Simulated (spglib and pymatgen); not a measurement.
The cell below is in an arbitrary setting: basis, origin, orientation and order of atoms are not standard.

```xyz
12
Lattice="-2.1936 0.3631 6.9051 5.2410 0.9702 -0.4138 4.1834 5.5358 -3.1045" Properties=species:S:1:pos:R:3 pbc="T T T"
F      7.5075     5.5859    -1.0742
F      0.3804     0.9604     1.4149
F      3.6739     1.4813     4.3215
F      3.9662     4.9582     3.7839
F      0.7302     2.3917     3.7060
F      6.4380     6.0853     3.1986
F      4.2715     3.0194    -1.1520
F      1.7998     1.8923    -0.5668
Mn     0.4015     3.6853     4.9754
Mn    -1.6901     0.9173     6.5277
Tl     3.0542     2.6861     2.0441
Tl     5.1835     5.2914     0.5877
```

**Question.** What is the symmetry of this crystal? Give space group, standard cell and sites.

**Answer.** Monoclinic, point group 2/m, Pearson symbol mS24; the primitive cell holds 12 atoms. Sites, in one of the equivalent choices of origin:

Space group C2/c (No. 15); a = 13.4646 Å, b = 5.4040 Å, c = 5.3461 Å, α = γ = 90.00°, β = 112.89°

```tsv
atom	site	symmetry	x	y	z
Mn	4c	-1	0.2500	0.2500	0.0000
Tl	4e	2	0.0000	0.2322	0.2500
F	8f	1	0.3915	0.1528	0.1039
F	8f	1	0.2115	0.0703	0.6764
```

The structure is the DFT-relaxed one (GGA, GGA+U or r2SCAN) of Materials Project entry mp-1102938. Worked out with spglib and pymatgen to 0.01 Å.
